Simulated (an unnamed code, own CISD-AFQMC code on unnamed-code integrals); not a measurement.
C2H2O, SMILES `C#CO` (charge 0, multiplicity 1).

Cartesian coordinates (Å):
```xyz
5

C      1.0863     0.1395     0.0048
C     -0.0454    -0.1609     0.2559
O     -1.2555    -0.5686     0.5363
H      2.0863     0.4134    -0.2182
H     -1.8717     0.1766     0.5469
```
Charge 0, spin multiplicity 1.

Frozen-core energies in cc-pVTZ from the unnamed code at a geometry from B3LYP-D3(BJ)/def2-TZVP; the HF reference has <S^2> = 0.00 and the T1 diagnostic is 0.013.

| level | energy (Ha) |
|---|---|
| HF | -151.72785 |
| MP2 | -152.26936 |
| CCSD | -152.27824 |

Estimate the energies of CCSD(T), CCSDT, phaseless AFQMC, CISD trial (own CISD-AFQMC code on the unnamed code integrals; ±0.40 mHa) and CCSDT(Q), and give each level's difference from CCSDT(Q).


| level | energy (Ha) | difference from CCSDT(Q) (mHa) |
|---|---|---|
| MP2 | -152.26936 | 35.80 |
| CCSD | -152.27824 | 26.91 |
| CCSD(T) | -152.30357 | 1.59 |
| CCSDT | -152.30346 | 1.70 |
| phaseless AFQMC, CISD trial (own CISD-AFQMC code on the unnamed code integrals; ±0.40 mHa) | -152.30400 | 1.16 |
| CCSDT(Q) | -152.30516 | 0.00 |
